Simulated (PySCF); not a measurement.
Gas-phase reaction: Si(OH)₄ + 3 SiH₄ ⇌ 4 H₃SiOH

Energies from PySCF (xtb for GFN2), thermal terms from the rigid-rotor harmonic-oscillator model, ideal gas at 1 bar. † marks an energy on the PBE0/def2-TZVP geometry and frequencies; other levels use their own. 6-31G* has spherical d functions here. All species are closed-shell singlets. B3LYP is the form with VWN-RPA correlation. H₃SiOH: computed as isolated molecules; such fragments, hydroxides, amides, oligomers or adducts are transient or little studied in the gas. The harmonic model lacks anharmonicity and excited electronic states, which grow with temperature; levels with a mode under 35 cm⁻¹ are left out. Internal rotation in Si(OH)₄, H₃SiOH is treated as a harmonic vibration of one conformer, which makes the entropy rough.

ΔH° and ΔS° at 298 K: B3LYP/6-31G* 128 kJ, 85 J/K; B3LYP/def2-TZVP† 107 kJ, 88 J/K; GFN2-xTB -43 kJ, 78 J/K.

With the heat capacities included, give log10 K (1 bar) at 1000, 1200, 1400, 1800, 2500 K from B3LYP/6-31G*, B3LYP/def2-TZVP†, GFN2-xTB.


```tsv
T (K)	B3LYP/6-31G*	B3LYP/def2-TZVP†	GFN2-xTB
1000	-2.4	-1.2	6.2
1200	-1.4	-0.3	5.8
1400	-0.6	0.4	5.6
1800	0.4	1.2	5.2
2500	1.4	2.1	4.8
```
